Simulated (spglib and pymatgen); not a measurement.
Total pair distribution g(r) of the ideal crystal, all pairs weighted alike, broadened by a Gaussian of σ = 0.08 Å:

```
r (Å) | g(r)
      1.7 |  0.00
      1.8 |  0.01
      1.9 | #### 0.30
      2.0 | ################### 1.47
      2.1 | ############################# 2.17
      2.2 | ############### 1.14
      2.3 | ## 0.18
      2.4 |  0.01
      2.5 |  0.00
      2.6 |  0.00
      2.7 | # 0.08
      2.8 | ########## 0.74
      2.9 | ###################### 1.71
      3.0 | ##################### 1.60
      3.1 | ###################### 1.68
      3.2 | ##################### 1.61
      3.3 | ################ 1.23
      3.4 | ################ 1.20
      3.5 | ############# 0.97
      3.6 | ############### 1.16
      3.7 | ######################## 1.84
      3.8 | ############################## 2.28
      3.9 | ##################### 1.58
      4.0 | ######## 0.63
      4.1 | ###### 0.47
      4.2 | ####### 0.52
      4.3 | ####### 0.51
      4.4 | ############# 0.97
      4.5 | ############## 1.03
      4.6 | ######## 0.58
      4.7 | ######## 0.62
      4.8 | ############## 1.06
      4.9 | ############### 1.11
      5.0 | ########## 0.80
      5.1 | ########## 0.77
      5.2 | ######### 0.71
      5.3 | ########### 0.81
      5.4 | ############### 1.12
      5.5 | ################ 1.18
      5.6 | ################ 1.18
      5.7 | ################ 1.25
      5.8 | ############# 1.01
      5.9 | ########## 0.75
      6.0 | ############## 1.05
```

**Question.** Pick the candidate that matches the pair distribution.
(A) CsPO3, P2₁/c (No. 14), a = 6.8126 Å, b = 4.3053 Å, c = 13.8046 Å, α = γ = 90.00°, β = 113.60°
(B) Cs3InO3, P2₁/c (No. 14), a = 8.2085 Å, b = 7.3524 Å, c = 11.8347 Å, α = γ = 90.00°, β = 95.45°
(C) InBiO3, Pnma (No. 62), a = 6.0956 Å, b = 8.2036 Å, c = 5.6783 Å, α = β = γ = 90.00°
(D) PrInO3, Pnma (No. 62), a = 5.9643 Å, b = 8.2071 Å, c = 5.6727 Å, α = β = γ = 90.00°

**Answer.** B, Cs3InO3, P2₁/c (No. 14), a = 8.2085 Å, b = 7.3524 Å, c = 11.8347 Å, α = γ = 90.00°, β = 95.45°

Other candidates: CsPO3, DFT-relaxed, Materials Project mp-1213226; InBiO3, DFT-relaxed, Materials Project mp-561102; PrInO3, DFT-relaxed, Materials Project mp-1105130.

Coordinates from mp-28381 of the Materials Project (computed, not measured). Analysis: spglib and pymatgen, 0.01 Å.
